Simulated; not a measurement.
# Ga2Ag (built on the sites of a database entry of Al2Cu): a soft mode frozen in

Aim: this structure of Ga2Ag (built on the sites of a database entry of Al2Cu) is to be tested for unstable modes, and one is followed downhill.

Program: an electronic-structure code. Level of theory: DFT PBEsol, scalar-relativistic, plane waves, PAW. Results are calculated unless marked as measured.

Report form: the programs' logs are mostly left out.

The structure was built from a prototype and need not be the compound's stable phase.

## Step 1: Starting point

The structure is tetragonal, space group P4/mmm (No. 123). The conventional cell has a = 3.747 Å, b = 3.747 Å, c = 4.055 Å, α = 90.00°, β = 90.00°, γ = 90.00°. Nearest to Ga lie 4 Ga at 2.65 Å and 4 Ag at 2.76 Å. Nearest to Ag lie 8 Ga at 2.76 Å. Farther neighbours are not listed.

## Step 2: The dispersion

The cell comes from relaxations at this level that are not shown. Stability and thermal properties need the whole zone. Linear response on a 2×2×2 q mesh gives force constants as far as a supercell of that size would.

input.yaml reads:

```yaml
crystal:
  lattice:
    - [3.7472114224, 0.0, 0.0]
    - [0.0, 3.7472114224, 0.0]
    - [0.0, 0.0, 4.0549705113]
  atoms:
    - { symbol: Ga, position: [0.5, 0.0, 0.5] }
    - { symbol: Ga, position: [0.0, 0.5, 0.5] }
    - { symbol: Ag, position: [0.0, 0.0, 0.0] }
kpoints:
  mp_grid: { grid: [12, 12, 16] }
hamiltonian:
  xc: pbesol
scf:
  occupations: { method: methfessel_paxton, width: 0.2 }
output:
  eigenvalues: true
phonons:
  method: dfpt
  qmesh: [2, 2, 2]
  temperatures: { t_max: 1000, t_step: 50 }
  qpath:
    path:
      - [[0.0, 0.0, 0.0], [0.0, 0.5, 0.0], [0.5, 0.5, 0.0], [0.0, 0.0, 0.0], [0.0, 0.0, 0.5], [0.0, 0.5, 0.5], [0.5, 0.5, 0.5], [0.0, 0.0, 0.5]]
      - [[0.0, 0.5, 0.0], [0.0, 0.5, 0.5]]
      - [[0.5, 0.5, 0.0], [0.5, 0.5, 0.5]]
    npoints: 10
```

Command:

```
dft run input.yaml --threads 8 --pin off --max-ram 14336MiB --backend cpu --events-out ev --progress --plain --runs-dir out
```

Run time: 3.5 min. Hardware: 8 threads of Intel Xeon Platinum 8488C (Sapphire Rapids), shared host; peak memory 2.1 GiB; 26 min of CPU time.

This step gave:

```
volume per atom                                         : 18.98 Å³
gap on the k-mesh                                       : 0 eV
sum-rule residual before enforcement                    : 7.68e-5 eV/Å²
lowest frequency on the path                            : -47.60 cm⁻¹
point group                                             : 4/mmm
highest frequency on the path or at a solved wavevector : 238.8 cm⁻¹
highest optical mode at the zone centre (no LO-TO term) : 195.6 cm⁻¹
lowest optical zone-centre mode                         : 76.26 cm⁻¹
lowest mode on the q mesh (acoustic modes at Γ apart)   : -47.6 cm⁻¹
```

Frequencies (cm⁻¹) solved at each irreducible wavevector; negative means imaginary. Frequencies by wavevector, by row:

```csv
q in reciprocal lattice units,star,mode 1,mode 2,mode 3,mode 4,mode 5,mode 6,mode 7,mode 8,mode 9
0 0 0,1,0,0,0,76.3,76.3,77.3,163.8,195.6,195.6
0 0 -0.5,1,53.5,53.5,70.1,70.1,71.8,126.4,127.9,182.9,182.9
0 -0.5 0,2,50.4,50.6,51.4,87.2,106.5,110.1,146.2,155.2,157.1
0 -0.5 -0.5,2,-47.6,59,90,106.9,109,114.3,126.2,142.6,184.9
-0.5 -0.5 0,1,-36,60.6,60.6,84,84,94.9,119.2,186.1,225.7
-0.5 -0.5 -0.5,1,-39.4,-39.4,-33.6,96.7,97.9,122.5,122.5,186.5,238.8
```

Interpolated from a 2×2×2 q mesh, rough between the solved points. The phonon branches at the labelled points (cm⁻¹):

```csv
point,branch 1,branch 2,branch 3,branch 4,branch 5,branch 6,branch 7,branch 8,branch 9
Γ,0,0,0,76,76,77,164,196,196
halfway,35,37,51,79,82,85,156,180,181
X,50,51,51,87,106,110,146,155,157
halfway,27,52,63,65,86,114,136,164,204
M,-36,61,61,84,84,95,119,186,226
halfway,-18,51,54,58,83,136,144,147,201
Γ,0,0,0,76,76,77,164,196,196
halfway,36,36,73,74,74,75,156,190,190
Z,54,54,70,70,72,126,128,183,183
halfway,11,65,72,76,98,122,128,168,184
R,-48,59,90,107,109,114,126,143,185
halfway,-44,29,43,94,113,116,124,165,218
A,-39,-39,-34,97,98,122,122,186,239
halfway,-17,30,38,98,110,126,136,146,207
Z,54,54,70,70,72,126,128,183,183
jump to X,50,51,51,87,106,110,146,155,157
halfway,-25,54,70,107,107,117,126,149,176
R,-48,59,90,107,109,114,126,143,185
jump to M,-36,61,61,84,84,95,119,186,226
halfway,-35,9,9,96,108,110,110,186,233
A,-39,-39,-34,97,98,122,122,186,239
```

Symmetry leaves 6 wavevectors to solve. The lowest mode among them, the acoustic zeros apart, lies at q = (0, -0.5, -0.5) and is imaginary, 47.6i cm⁻¹, so the energy falls along it.

## Step 3: The mode frozen in, largest atomic shift 0 Å

The mode followed lies at q = (-0.5, -0.5, -0.5) with frequency 39.4i cm⁻¹ and is 2-fold degenerate, one of the unstable modes though not the softest. At small amplitude the distorted cell has space group no. 69 by a symmetry search on the positions. The undistorted cell that holds it gives the zero of energy on the same k mesh.

System of this step: Ga2Ag (built on the sites of a database entry of Al2Cu). Symmetry: P4/mmm, No. 123, tetragonal system. Conventional cell: a = 3.747 Å, b = 3.747 Å, c = 4.055 Å, α = 90.00°, β = 90.00°, γ = 90.00°. Ga has 4 Ga at 2.65 Å and 4 Ag at 2.76 Å nearest. Ag has 8 Ga at 2.76 Å nearest. Farther neighbours are not listed.

input.yaml reads:

```yaml
crystal:
  lattice:
    - [-3.7472114224, -3.7472114224, 0.0]
    - [-3.7472114224, 3.7472114224, 0.0]
    - [-3.7472114224, 0.0, -4.0549705113]
  atoms:
    - { symbol: Ga, position: [0.5, 0.5, 0.5] }
    - { symbol: Ga, position: [0.0, 0.0, 0.5] }
    - { symbol: Ga, position: [0.0, 0.5, 0.5] }
    - { symbol: Ga, position: [0.5, 0.0, 0.5] }
    - { symbol: Ag, position: [0.5, 0.5, 0.0] }
    - { symbol: Ag, position: [1.0, 1.0, 0.0] }
kpoints:
  mp_grid: { grid: [10, 10, 10] }
hamiltonian:
  xc: pbesol
scf:
  occupations: { method: methfessel_paxton, width: 0.2 }
output:
  forces: true
  stress: true
  eigenvalues: true
```

It took 2.6 s on 8 threads; peak memory 0.93 GiB.

Numbers from this step:

```
pressure                         : 0.01115 GPa
energy from the undistorted cell : 0 meV/atom
```

The run ends at a pressure of 0.01 GPa.

## Step 4: The mode frozen in, largest atomic shift 0.45 Å

The atoms are moved along the unstable eigenvector, the largest shift by 0.45 Å, with the cell fixed.

input.yaml, the sections that differ from step 3:

```yaml
crystal:
  lattice:
    - [-3.7472114224, -3.7472114224, 0.0]
    - [-3.7472114224, 3.7472114224, 0.0]
    - [-3.7472114224, 0.0, -4.0549705113]
  atoms:
    - { symbol: Ga, position: [0.4445125435, 0.4445125435, 0.6109749131] }
    - { symbol: Ga, position: [0.0554874565, 0.0554874565, 0.3890250869] }
    - { symbol: Ga, position: [0.0, 0.5, 0.5] }
    - { symbol: Ga, position: [0.5, 0.0, 0.5] }
    - { symbol: Ag, position: [0.5541949201, 0.5541949201, 0.0] }
    - { symbol: Ag, position: [0.9458050799, 0.9458050799, 0.0] }
# kpoints, hamiltonian, scf, output: as in step 3
```

Elapsed: 5 s, on 8 threads; peak memory 1.1 GiB.

This step gave:

```
pressure                         : -1.487 GPa
energy from the undistorted cell : -16.25 meV/atom
```

The energy, extrapolated to zero smearing, is -16.25 meV/atom against the undistorted cell.

The run ends at a pressure of -1.49 GPa, with forces up to 0.030 eV/Å.

## Step 5: Energy along the mode, all amplitudes (two of the runs are shown above)

An imaginary frequency means negative curvature, so the energy should fall and then rise again as anharmonic terms take over.

This step gave:

```
depth at the lowest point sampled  : 16.25 meV/atom
largest atomic shift at that point : 0.45 Å
```

Energy from the parent against largest atomic shift:

```csv
largest atomic shift (Å),energy from the parent (meV/atom)
0.000,0
0.040,-0.224
0.080,-0.908
0.140,-2.81
0.220,-6.74
0.320,-12.4
0.450,-16.2
0.600,-4.12
```

Displacement at unit largest shift by atom:

```csv
atom,x (Å),y (Å),z (Å),size
Ga1,0.00,0.00,-1.00,1.00
Ga2,0.00,0.00,1.00,1.00
Ga3,0.00,0.00,0.00,0.00
Ga4,0.00,0.00,0.00,0.00
Ag5,-0.90,0.00,0.00,0.90
Ag6,0.90,0.00,0.00,0.90
```

The lowest of the steps tried is at 0.45 Å, 16.2 meV/atom below the parent; the bottom of the well need not coincide with a step.

## Step 6: Relaxation from the frozen mode

Starting from the lowest point found, all atoms and the cell are let go, so that strain and other modes of the same symmetry can join in.

input.yaml, as its differences from that of step 4:

```diff
@@ -22 +22,6 @@
   eigenvalues: true
+relax:
+  adjacent_minimum: "off"
+  f_tol: 0.002
+  max_steps: 120
+  cell: { stress_tol: 0.03 }
```

Elapsed: 41 s, on 8 threads; peak memory 1.2 GiB.

Step by step:

```csv
step,energy less that of the first step (eV),largest force component (eV/Å),pressure (GPa),volume (Å³)
1,0.0000,0.0301,-1.49,113.88
2,-0.0513,0.0887,0.42,110.67
3,-0.0650,0.0141,0.51,110.79
4,-0.0674,0.0098,0.05,111.46
5,-0.0680,0.0058,0.06,111.43
6,-0.0680,0.0015,-0.09,111.67
7,-0.0681,0.0002,0.00,111.53
8*,-0.0673,0.0003,0.00,111.53
```

Relaxation steps marked * repeat the geometry before them on a plane-wave basis chosen anew for their cell, so energy and pressure can jump there.

Forces are held to the 8 operations that the run works with; a distortion that breaks them can't arise in this run.

```csv
"conventional cell, symmetrised",before,after,change
a (Å),7.494,7.193,-4.0 %
b (Å),7.494,7.815,+4.3 %
c (Å),8.110,7.937,-2.1 %
volume (Å³/atom),18.98,18.59,-2.1 %
```

This step gave:

```yaml
pressure: 6.04e-4 GPa
volume_per_atom: 18.59 Å³
```

The distorted start has space group Fmmm; the relaxation ends in Fmmm.

## Step 7: The new phase in its own primitive cell

The relaxed structure is symmetrised, reduced to its primitive cell and relaxed tightly, as its phonons need.

input.yaml reads:

```yaml
crystal:
  lattice:
    - [0.0, 3.9073196101, 3.9683258297]
    - [3.5964998614, 0.0, 3.9683258297]
    - [3.5964998614, 3.9073196101, 0.0]
  atoms:
    - { symbol: Ga, position: [0.1953647963, 0.1953647963, 0.8046352037] }
    - { symbol: Ga, position: [0.8046352037, 0.8046352037, 0.1953647963] }
    - { symbol: Ga, position: [0.25, 0.25, 0.25] }
    - { symbol: Ga, position: [0.75, 0.75, 0.75] }
    - { symbol: Ag, position: [0.3052369495, 0.6947630505, 0.6947630505] }
    - { symbol: Ag, position: [0.6947630505, 0.3052369495, 0.3052369495] }
kpoints:
  mp_grid: { grid: [8, 8, 8] }
hamiltonian:
  xc: pbesol
scf:
  occupations: { method: methfessel_paxton, width: 0.2 }
output:
  forces: true
  stress: true
  eigenvalues: true
relax:
  adjacent_minimum: "off"
  f_tol: 0.001
  max_steps: 60
  cell: { stress_tol: 0.01 }
```

Wall time 16 s (8 threads); peak memory 0.96 GiB.

Step by step:

```csv
step,energy less that of the first step (eV),largest force component (eV/Å),pressure (GPa),volume (Å³)
1,0.0000,0.0383,-0.05,111.53
2,-0.0008,0.0185,0.01,111.42
3,-0.0009,0.0124,-0.04,111.50
4,-0.0009,0.0009,-0.01,111.46
5,-0.0009,0.0007,0.00,111.43
6*,-0.0009,0.0007,0.00,111.43
```

Relaxation steps marked * repeat the geometry before them on a plane-wave basis chosen anew for their cell, so energy and pressure can jump there.

Forces are held to the 8 operations that the run works with; a distortion that breaks them can't arise in this run.

```csv
"conventional cell, symmetrised",before,after,change
a (Å),7.193,7.167,-0.4 %
b (Å),7.815,7.818,+0.0 %
c (Å),7.937,7.955,+0.2 %
volume (Å³/atom),18.59,18.57,-0.1 %
```

The atoms that moved most (Å, as changes of fractional coordinates times the final cell):

```csv
atom,dx,dy,dz,length
Ga1,0.000,0.000,-0.012,0.012
Ga2,0.000,0.000,0.012,0.012
```

This step gave:

```
pressure        : 0.004685 GPa
volume per atom : 18.57 Å³
```

The largest force component left is 0.71 meV/Å and the pressure is 0.005 GPa, within the tolerances set. The cell now holds 18.57 Å³/atom.

## Step 8: Modes of the new phase, k-mesh 8×8×8

A relaxed structure may still be a saddle point, so its zone-centre modes are computed. No field response is asked, since the mesh shows no gap.

input.yaml reads:

```yaml
crystal:
  lattice:
    - [0.0, 3.9088501128, 3.9773593623]
    - [3.5837417415, 0.0, 3.9773593623]
    - [3.5837417415, 3.9088501128, 0.0]
  atoms:
    - { symbol: Ga, position: [0.1938136188, 0.1938136188, 0.8061863812] }
    - { symbol: Ga, position: [0.8061863812, 0.8061863812, 0.1938136188] }
    - { symbol: Ga, position: [0.25, 0.25, 0.25] }
    - { symbol: Ga, position: [0.75, 0.75, 0.75] }
    - { symbol: Ag, position: [0.3057022976, 0.6942977024, 0.6942977024] }
    - { symbol: Ag, position: [0.6942977024, 0.3057022976, 0.3057022976] }
kpoints:
  mp_grid: { grid: [8, 8, 8] }
hamiltonian:
  xc: pbesol
scf:
  occupations: { method: methfessel_paxton, width: 0.2 }
output:
  eigenvalues: true
phonons:
  method: dfpt
```

Run time: 3 min. Hardware: 8 threads; peak memory 4.7 GiB.

Numbers from this step:

- sum-rule residual before enforcement: 1.47e-4 eV/Å²
- point group: mmm
- highest optical mode at the zone centre (no LO-TO term): 227.2 cm⁻¹
- lowest optical zone-centre mode: -33.09 cm⁻¹

Patterns of degenerate modes are one choice out of their space. Modes at Γ, with each element's share of the kinetic energy (negative means imaginary):

```csv
mode,frequency (cm⁻¹),symmetry,Ga %,Ag %
1,-33.1,B3g,100,0
2,0.0,acoustic,56,44
3,0.0,acoustic,56,44
4,0.0,acoustic,56,44
5,11.2,B1g,41,59
6,59.2,B2u,48,52
7,78.5,Ag,68,32
8,78.9,B1u,99,1
9,79.8,B2g,26,74
10,84.4,B3u,56,44
11,100.6,B2g,89,11
12,107.4,B1g,59,41
13,153.4,B1u,45,55
14,163.4,Ag,32,68
15,167.0,B3g,100,0
16,183.7,B2u,96,4
17,186.8,B3u,87,13
18,227.2,B2g,85,15
```

Displacements in mode 1 (-33.1 cm⁻¹), the largest set to 1:
```
Ga1  0.00  0.95  0.00
Ga2  0.00 -0.95  0.00
Ga3  1.00  0.00  0.00
Ga4 -1.00  0.00  0.00
Ag5  0.00  0.00  0.00
Ag6  0.00  0.00  0.00
```

Displacements in mode 8 (78.9 cm⁻¹), the largest set to 1:
```
Ga1  0.00  0.00 -0.83
Ga2  0.00  0.00 -0.83
Ga3  0.00  0.00  1.00
Ga4  0.00  0.00  1.00
Ag5  0.00  0.00 -0.11
Ag6  0.00  0.00 -0.11
```

Before it was imposed, the acoustic sum rule was missed by 1.5e-4 eV/Å². Small misses are needed for a sound result but don't prove that mesh and cutoff are converged. The lowest optical mode is imaginary, 33.1i cm⁻¹, so the energy falls along it.

## Step 9: Summary of results

```json
{
  "unstable mode of the parent": "q = (-0.5, -0.5, -0.5), 39i cm⁻¹",
  "depth at the lowest point sampled": "16.2 meV/atom",
  "largest atomic shift at that point": "0.45 Å",
  "space group reached (within 0.01 Å)": "Fmmm",
  "energy gained over the parent (first relaxation, on the mesh of the frozen mode)": "27.5 meV/atom",
  "volume per atom, phase reached": "18.6 Å³",
  "lowest optical zone-centre mode, phase reached": "-33.1 cm⁻¹",
  "highest optical mode at the zone centre (no LO-TO term), phase reached": "227 cm⁻¹"
}
```

Along this mode the structure falls into Fmmm, 27.5 meV/atom below the parent. At the parent's cell the well is 16.25 meV/atom deep on the steps tried, with its lowest point at a shift of 0.45 Å. Relaxing atoms and cell changes the gain by +11.26 meV/atom against the lowest step (energies at zero smearing). The new phase still has an imaginary mode at the zone centre of its cell, so it is a saddle point on the way to a lower structure. Of the 4 patterns followed to their end from this parent, this one ends 30.4 meV/atom above the lowest, Imma. Each path keeps the symmetry of its pattern, so a lower phase may lie along a pattern not tried. The q mesh stands for a supercell only 7.5 Å across, so branches between the solved wavevectors are rough. With no gap, or one that is small against the smearing, the frequencies hang on the k mesh and the smearing, most of all near Kohn anomalies. The phonon runs are without spin polarisation, although the cell has an odd electron count. The starting cell was built on a prototype and not taken from a measurement, so the phase need not exist.

[Logs are printed without paths, hosts, clocks, repeated set-up lines and the standing remarks that a program may print on its own settings, such as how far it seeks lower states.]

[Hosts, paths, dates, database ids (printed as entryN), source tags and the programs' standing remarks are cut or masked in the printed files.]
